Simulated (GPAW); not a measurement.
**Ta2NCl2 MXene monolayer in an electric field**

Aim: the dipole that a field along the normal induces in Ta2NCl2 MXene monolayer.

Method: GPAW, PAW setups; layer in a repeated cell with vacuum, relaxation of atoms and in-plane cell, in the first sound run; inputs show where later runs differ, in GPAW 26.7.0.

Report form: the programs' logs are mostly left out.

## (1) Set-up

The cell holds 5 atoms: 2 Cl, 2 Ta and 1 N. Cell: a = 3.155 Å, b = 3.155 Å, c = 20.059 Å, α = 90.0°, β = 90.0°, γ = 120.0°. Vacuum lies along c.

## (2) Relaxing the atoms

Forces are removed first; all later runs use this geometry.

run.py

```python
import json
import numpy as np
from ase import Atoms
from ase.filters import FrechetCellFilter
from ase.optimize import BFGS
from gpaw import GPAW, PW

slab = Atoms(
    ['Cl', 'Ta', 'N', 'Ta', 'Cl'],
    positions=[
        [-0.00000, 1.82130, 7.00000],
        [1.57729, 0.91065, 8.78476],
        [0.00000, 0.00000, 10.02948],
        [-0.00000, 1.82130, 11.27419],
        [1.57729, 0.91065, 13.05895]],
    cell=[[3.15458, 0.0, 0.0], [-1.57729, 2.73195, 0.0], [0.0, 0.0, 20.059]],
    pbc=[True, True, True])

slab.calc = GPAW(mode=PW(600), xc='PBE', kpts={'size': (12, 12, 1), 'gamma': True},
                 occupations={'name': 'fermi-dirac', 'width': 0.05}, nbands='160%',
                 convergence={'density': 1e-05}, maxiter=200,
                 symmetry={'tolerance': 1e-3}, txt='slab.txt')
result = {}
# The in-plane cell is free; stress needs a cell that repeats along all three vectors
path = []
opt = BFGS(FrechetCellFilter(slab, mask=[1, 1, 0, 0, 0, 1]), maxstep=0.2)
opt.attach(lambda: path.append((slab.get_potential_energy(), slab.positions.tolist(), slab.get_forces().tolist())))
result['relaxed'] = bool(opt.run(fmax=0.02, steps=45))
result['path'] = path
result['cell'] = slab.cell.tolist()
print('in-plane lattice', slab.cell.cellpar().round(4)[[0, 1, 5]])
energy = slab.get_potential_energy()
fermi = slab.calc.get_fermi_level()
v = slab.calc.get_electrostatic_potential().mean((0, 1)) - fermi
n = slab.calc.get_pseudo_density().mean((0, 1))
L = slab.cell[2, 2]
z = np.arange(len(v)) * L / len(v)
low, high = slab.positions[:, 2].min(), slab.positions[:, 2].max()
below, above = np.interp([low - 4.8, high + 4.8], z, v)
slopes = [np.interp(x, z, np.gradient(v, z)) for x in (low - 4.8, high + 4.8)]
eps = np.array([[slab.calc.get_eigenvalues(k, s) for k in range(len(slab.calc.get_ibz_k_points()))]
                for s in range(slab.calc.get_number_of_spins())]) - fermi
top, bottom = eps[eps < 0].max(), eps[eps > 0].min()
dipole = slab.get_dipole_moment()[2]
print(f'energy {energy:.4f} eV, Fermi level {fermi:.4f} eV, dipole {dipole:.5f} e A')
print(f'potential 4.8 A off the faces, from the Fermi level: lower {below:.4f} eV, upper {above:.4f} eV')
print(f'slope of the potential there: lower {slopes[0]:.5f}, upper {slopes[1]:.5f} eV/A')
print(f'nearest levels on the mesh: {top:.4f} and {bottom:.4f} eV')
print('magnetic moment', round(slab.get_magnetic_moment(), 3))
result.update(energy=energy, fermi=fermi, dipole=dipole, below=below, above=above, slopes=slopes, edges=[top, bottom],
              z=z.tolist(), v=v.tolist(), n=n.tolist(), positions=slab.positions.tolist(),
              forces=slab.get_forces(apply_constraint=False).tolist(), moments=slab.get_magnetic_moments().tolist())
json.dump(result, open('result.json', 'w'))
```

The run is started by

```bash
$ OMP_NUM_THREADS=1 OPENBLAS_NUM_THREADS=1 python run.py
```

Wall time 14 min (1 thread of Arm Neoverse V2, shared host); peak memory 0.56 GiB.

Numbers from this step:

```
dipole along the normal                    : -8.45e-4 e·Å
levels nearest the Fermi level on the mesh : -0.01091, 0.04099 eV from the Fermi level
```

Table of electrostatic potential energy of an electron (without an applied field's), less the Fermi level, planar mean by z:

```csv
z (Å),"electrostatic potential energy of an electron (without an applied field's), less the Fermi level, planar mean (eV)"
0.0,3.62
0.5,3.62
1.0,3.62
1.5,3.62
2.0,3.62
2.5,3.62
3.0,3.62
3.5,3.62
4.0,3.61
4.5,3.59
5.0,3.48
5.5,2.95
6.0,0.0299
6.5,-13.3
7.0,-18.5
7.5,-5.39
8.0,-10.3
8.5,-24.3
9.0,-19.6
9.5,-7.99
10.0,-13.9
10.5,-7.76
11.0,-17.8
11.5,-25.2
12.0,-11.8
12.5,-5.13
13.0,-16.3
13.5,-15.7
14.0,-0.756
14.5,2.81
15.0,3.46
15.5,3.59
16.0,3.62
16.5,3.63
17.0,3.63
17.5,3.63
18.0,3.63
18.5,3.63
19.0,3.63
19.5,3.63
```

The pseudo valence density, planar mean oscillates, so the rows of the table below give means over windows of 0.5 Å about each position, cut where the curve ends. Its maxima inside the range that stand out by 2 % of the span (Å: e/Å³): 7.02: 0.611, 8.69: 1.47, 10.03: 0.738, 11.37: 1.47, 13.04: 0.611. Its minima: 7.69: 0.361, 9.36: 0.545, 10.70: 0.545, 12.37: 0.361.

The pseudo valence density, planar mean by z; means over each step:

```csv
z (Å),"pseudo valence density, planar mean (e/Å³)"
3.5,8.5e-5
4.0,3.7e-4
4.5,0.00174
5.0,0.00899
5.5,0.0497
6.0,0.236
6.5,0.523
7.0,0.583
7.5,0.448
8.0,0.515
8.5,1.22
9.0,1.00
9.5,0.591
10.0,0.710
10.5,0.599
11.0,0.911
11.5,1.28
12.0,0.574
12.5,0.426
13.0,0.583
13.5,0.539
14.0,0.274
14.5,0.0600
15.0,0.0108
15.5,0.00207
16.0,4.4e-4
16.5,1.0e-4
```

The relaxation lowered the energy of the cell by 0.0841 eV (energies extrapolated to zero smearing; the optimiser's log prints free energies). The largest force left on a free atom is 0.0085 eV/Å.

## (3) The slab's potential

With the geometry fixed, the planar mean of the potential gives the vacuum level on each side.

This step: GPAW, PAW setups; slab in vacuum (GPAW 26.7.0).

The cell differs from the one that the last finished run ended in (c 20.059 → 20.446 Å).

Changes to run.py since step 2:

```diff
@@ -3,4 +3,2 @@
 from ase import Atoms
-from ase.filters import FrechetCellFilter
-from ase.optimize import BFGS
 from gpaw import GPAW, PW
@@ -10,23 +8,16 @@
     positions=[
-        [-0.00000, 1.82130, 7.00000],
-        [1.57729, 0.91065, 8.78476],
-        [0.00000, 0.00000, 10.02948],
-        [-0.00000, 1.82130, 11.27419],
-        [1.57729, 0.91065, 13.05895]],
-    cell=[[3.15458, 0.0, 0.0], [-1.57729, 2.73195, 0.0], [0.0, 0.0, 20.059]],
-    pbc=[True, True, True])
+        [-0.00000, 1.76307, 7.00000],
+        [1.52686, 0.88153, 8.85507],
+        [0.00000, 0.00000, 10.22296],
+        [-0.00000, 1.76307, 11.59084],
+        [1.52686, 0.88153, 13.44591]],
+    cell=[[3.05372, -0.0, 0.0], [-1.52686, 2.6446, 0.0], [0.0, 0.0, 20.4459]],
+    pbc=[True, True, False])
 
-slab.calc = GPAW(mode=PW(600), xc='PBE', kpts={'size': (12, 12, 1), 'gamma': True},
+slab.calc = GPAW(mode=PW(500), xc='PBE', kpts={'size': (12, 12, 1), 'gamma': True},
                  occupations={'name': 'fermi-dirac', 'width': 0.05}, nbands='160%',
                  convergence={'density': 1e-05}, maxiter=200,
+                 poissonsolver={'dipolelayer': 'xy'},
                  symmetry={'tolerance': 1e-3}, txt='slab.txt')
 result = {}
-# The in-plane cell is free; stress needs a cell that repeats along all three vectors
-path = []
-opt = BFGS(FrechetCellFilter(slab, mask=[1, 1, 0, 0, 0, 1]), maxstep=0.2)
-opt.attach(lambda: path.append((slab.get_potential_energy(), slab.positions.tolist(), slab.get_forces().tolist())))
-result['relaxed'] = bool(opt.run(fmax=0.02, steps=45))
-result['path'] = path
-result['cell'] = slab.cell.tolist()
-print('in-plane lattice', slab.cell.cellpar().round(4)[[0, 1, 5]])
 energy = slab.get_potential_energy()
```

Wall time 49 s (1 thread); peak memory 0.24 GiB.

This step gave:

| Quantity | Value |
| --- | --- |
| dipole along the normal | 1.91e-4 e·Å |
| levels nearest the Fermi level on the mesh | -0.01031, 0.04594 eV from the Fermi level |
| upper work function | 3.623 eV |
| lower work function | 3.628 eV |

Electrostatic potential energy of an electron (without an applied field's), less the Fermi level, planar mean against z:

z (Å), electrostatic potential energy of an electron (without an applied field's), less the Fermi level, planar mean (eV) and a bar from the least value:
```
      0.0        3.6 ##############################
      0.5        3.6 ##############################
      1.0        3.6 ##############################
      1.5        3.6 ##############################
      2.0        3.6 ##############################
      2.5        3.6 ##############################
      3.0        3.6 ##############################
      3.5        3.6 ##############################
      4.0        3.6 ##############################
      4.5        3.6 ##############################
      5.0        3.6 ##############################
      5.5        3.3 ##############################
      6.0        1.7 ############################
      6.5       -6.2 ####################
      7.0      -22.3 ###
      7.5       -8.2 ##################
      8.0       -6.6 ###################
      8.5      -19.3 ######
      9.0      -24.5 #
      9.5      -10.9 ###############
     10.0      -10.6 ###############
     10.5       -9.4 ################
     11.0      -12.1 ##############
     11.5      -25.2 
     12.0      -17.6 ########
     12.5       -5.9 ####################
     13.0       -9.7 ################
     13.5      -21.7 ####
     14.0       -4.6 #####################
     14.5        2.1 ############################
     15.0        3.3 ##############################
     15.5        3.6 ##############################
     16.0        3.6 ##############################
     16.5        3.6 ##############################
     17.0        3.6 ##############################
     17.5        3.6 ##############################
     18.0        3.6 ##############################
     18.5        3.6 ##############################
     19.0        3.6 ##############################
     19.5        3.6 ##############################
     20.0        3.6 ##############################
```

The pseudo valence density, planar mean oscillates, so the rows of the table below give means over windows of 0.5 Å about each position, cut where the curve ends. Its maxima inside the range that stand out by 2 % of the span (Å: e/Å³): 7.19: 0.606, 8.90: 1.46, 10.22: 0.734, 11.55: 1.46, 13.25: 0.606. Its minima: 7.95: 0.356, 9.66: 0.537, 10.79: 0.537, 12.49: 0.356.

The pseudo valence density, planar mean by z; means over each step:

```csv
z (Å),"pseudo valence density, planar mean (e/Å³)"
3.5,4.9e-5
4.0,2.1e-4
4.5,9.3e-4
5.0,0.00474
5.5,0.0262
6.0,0.132
6.5,0.441
7.0,0.570
7.5,0.529
8.0,0.410
8.5,0.932
9.0,1.25
9.5,0.644
10.0,0.671
10.5,0.655
11.0,0.691
11.5,1.29
12.0,0.841
12.5,0.403
13.0,0.546
13.5,0.565
14.0,0.403
14.5,0.116
15.0,0.0208
15.5,0.00403
16.0,7.9e-4
16.5,1.8e-4
17.0,4.3e-5
```

The potential is flat to 5.8e-4 eV/Å where it is read, so the vacuum is wide enough.

## (4) In a field

A uniform field along the normal polarises the slab; the atoms stay fixed, so this is the electronic response alone.

Changes to run.py since step 3:

```diff
@@ -4,2 +4,3 @@
 from gpaw import GPAW, PW
+from gpaw.external import ConstantElectricField
 
@@ -20,2 +21,3 @@
                  poissonsolver={'dipolelayer': 'xy'},
+                 external=ConstantElectricField(-0.2, [0, 0, 1]),
                  symmetry={'tolerance': 1e-3}, txt='slab.txt')
```

It took 2.8 min on 1 thread; peak memory 0.49 GiB.

Numbers from this step:

* dipole along the normal: -0.07352 e·Å
* levels nearest the Fermi level on the mesh: -0.005500, 0.04580 eV from the Fermi level
* potential below the slab, the applied field's own ramp left out: 2.805 eV from the Fermi level
* potential above the slab, the applied field's own ramp left out: 4.452 eV from the Fermi level

Table of electrostatic potential energy of an electron (without an applied field's), less the Fermi level, planar mean by z:

```csv
z (Å),"electrostatic potential energy of an electron (without an applied field's), less the Fermi level, planar mean (eV)"
0.0,3.63
0.5,2.81
1.0,2.81
1.5,2.81
2.0,2.81
2.5,2.80
3.0,2.80
3.5,2.80
4.0,2.80
4.5,2.79
5.0,2.74
5.5,2.47
6.0,0.974
6.5,-6.86
7.0,-22.9
7.5,-8.77
8.0,-7.06
8.5,-19.7
9.0,-24.8
9.5,-11.0
10.0,-10.6
10.5,-9.37
11.0,-12.0
11.5,-25.0
12.0,-17.3
12.5,-5.48
13.0,-9.12
13.5,-21.0
14.0,-3.88
14.5,2.84
15.0,4.13
15.5,4.38
16.0,4.43
16.5,4.45
17.0,4.45
17.5,4.45
18.0,4.45
18.5,4.45
19.0,4.45
19.5,4.45
20.0,4.43
```

The dipole is now -0.0735 e Å, against 1.9e-4 in the run without a field.

## (5) Field on

Changes to run.py since step 4:

```diff
@@ -21,3 +21,3 @@
                  poissonsolver={'dipolelayer': 'xy'},
-                 external=ConstantElectricField(-0.2, [0, 0, 1]),
+                 external=ConstantElectricField(-0.1, [0, 0, 1]),
                  symmetry={'tolerance': 1e-3}, txt='slab.txt')
```

Run time: 2.8 min. Hardware: 1 thread; peak memory 0.49 GiB.

This step gave:

| Item | Value |
| --- | --- |
| dipole along the normal | -0.03675 e·Å |
| levels nearest the Fermi level on the mesh | -0.008268, 0.04590 eV from the Fermi level |
| potential below the slab, the applied field's own ramp left out | 3.215 eV from the Fermi level |
| potential above the slab, the applied field's own ramp left out | 4.038 eV from the Fermi level |

The electrostatic potential energy of an electron (without an applied field's), less the Fermi level, planar mean oscillates, so the rows of the table below give means over windows of 1.99 Å about each position, cut where the curve ends. Its maxima inside the range that stand out by 2 % of the span (Å: eV): 7.8: -5.29, 9.7: -7.76, 10.7: -7.66, 12.7: -4.82. Its minima: 7.0: -22.7, 8.9: -25.9, 10.2: -14.2, 11.5: -25.6, 13.4: -22.0.

Table of electrostatic potential energy of an electron (without an applied field's), less the Fermi level, planar mean by z; means over each step:

z (Å), electrostatic potential energy of an electron (without an applied field's), less the Fermi level, planar mean (eV) and a bar from the least value:
```
     0.99        3.3 #############################
     2.98        3.2 #############################
     4.97        3.0 ############################
     6.96       -9.8 #########
     8.95      -15.8 
    10.94      -15.7 
    12.93      -12.1 ######
    14.92        2.4 ############################
    16.91        4.0 ##############################
    18.90        4.0 ##############################
```

The dipole is now -0.0367 e Å, against 1.9e-4 in the run without a field.

## (6) In a field

Changes to run.py since step 5:

```diff
@@ -21,3 +21,3 @@
                  poissonsolver={'dipolelayer': 'xy'},
-                 external=ConstantElectricField(-0.1, [0, 0, 1]),
+                 external=ConstantElectricField(-0.05, [0, 0, 1]),
                  symmetry={'tolerance': 1e-3}, txt='slab.txt')
```

It took 2.8 min on 1 thread; peak memory 0.49 GiB.

(Part 1 of 2 ends here.)

[Logs are printed without paths, hosts, clocks, repeated set-up lines and the standing remarks that a program may print on its own settings, such as how far it seeks lower states.]

[Hosts, paths, dates, database ids (printed as entryN), source tags and the programs' standing remarks are cut or masked in the printed files.]
